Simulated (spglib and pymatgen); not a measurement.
This cell was written in a non-standard basis with a shifted origin.

```
CELL_PARAMETERS angstrom
      6.54003    -0.26899    -6.12477
      0.93884    -0.44443    -6.87798
      1.44521     4.45900   -11.78569
ATOMIC_POSITIONS crystal
  Bi 0.05181 0.39211 0.86820
  Bi 0.55181 0.89211 0.04334
  Cl 0.55181 0.89211 0.70184
  Cl 0.05181 0.39211 0.20970
  O  0.80181 0.16665 0.19350
  O  0.30181 0.61757 0.71804
  O  0.80181 0.11757 0.71804
  O  0.30181 0.66665 0.19350
  Pb 0.55181 0.89211 0.34900
  Pb 0.05181 0.39211 0.56254
```

Q: What is the symmetry of this crystal? Give space group, standard cell and sites.

A: Orthorhombic, point group mmm, Pearson symbol oS20; the primitive cell holds 10 atoms. Sites, in one of the equivalent choices of origin:

Space group Cmcm (No. 63); a = 5.716 Å, b = 12.684 Å, c = 5.654 Å, α = 90.00°, β = 90.00°, γ = 90.00°

| atom | site | symmetry | x | y | z |
|---|---|---|---|---|---|
| Bi | 4c | m2m | 0.0000 | 0.0876 | 0.7500 |
| Pb | 4c | m2m | 0.0000 | 0.6068 | 0.2500 |
| Cl | 4c | m2m | 0.0000 | 0.2539 | 0.2500 |
| O | 8e | 2.. | 0.2377 | 0.0000 | 0.0000 |

Structure: Materials Project mp-23084, relaxed with DFT. (spglib and pymatgen; tolerance 0.01 Å.)
